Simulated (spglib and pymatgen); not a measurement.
## La(NiAs)2 in P4/nmm

```cif
data_As4La2Ni4
_chemical_formula_sum 'La2 Ni4 As4'
_space_group_name_H-M_alt 'P4/nmm :1'
_space_group_IT_number 129
_space_group_name_Hall 'P 4ab 2ab -1ab'
_cell_length_a 4.24853
_cell_length_b 4.24853
_cell_length_c 9.42247
_cell_angle_alpha 90.000
_cell_angle_beta 90.000
_cell_angle_gamma 90.000
loop_
_space_group_symop_operation_xyz
  'x, y, z'
  '-y+1/2, x+1/2, z'
  '-x, -y, z'
  'y+1/2, -x+1/2, z'
  'x+1/2, -y+1/2, -z'
  '-y, -x, -z'
  '-x+1/2, y+1/2, -z'
  'y, x, -z'
  '-x+1/2, -y+1/2, -z'
  'y, -x, -z'
  'x+1/2, y+1/2, -z'
  '-y, x, -z'
  '-x, y, z'
  'y+1/2, x+1/2, z'
  'x, -y, z'
  '-y+1/2, -x+1/2, z'
loop_
_atom_site_label
_atom_site_type_symbol
_atom_site_symmetry_multiplicity
_atom_site_Wyckoff_symbol
_atom_site_fract_x
_atom_site_fract_y
_atom_site_fract_z
_atom_site_occupancy
La1 La 2 c 0.50000 0.00000 0.25266 1
Ni1 Ni 2 c 0.00000 0.50000 0.11456 1
Ni2 Ni 2 b 0.50000 0.50000 0.50000 1
As1 As 2 c 0.00000 0.50000 0.37207 1
As2 As 2 a 0.00000 0.00000 0.00000 1
```

**Question.** Do the factor-group analysis of the Γ-point phonons.

**Answer.** Point group 4/mmm, 10 atoms in the primitive cell, 30 modes. Γ = 3A1g + 2B1g + 5Eg + 5A2u + 5Eu. Acoustic: A2u + Eu. IR active: 4A2u + 4Eu. Raman active: 3A1g + 2B1g + 5Eg. Silent: none. (Labels as in phonopy's character tables, standard setting.)

Coordinates from mp-20044 of the Materials Project (computed, not measured). By spglib and pymatgen, symprec 0.01 Å.
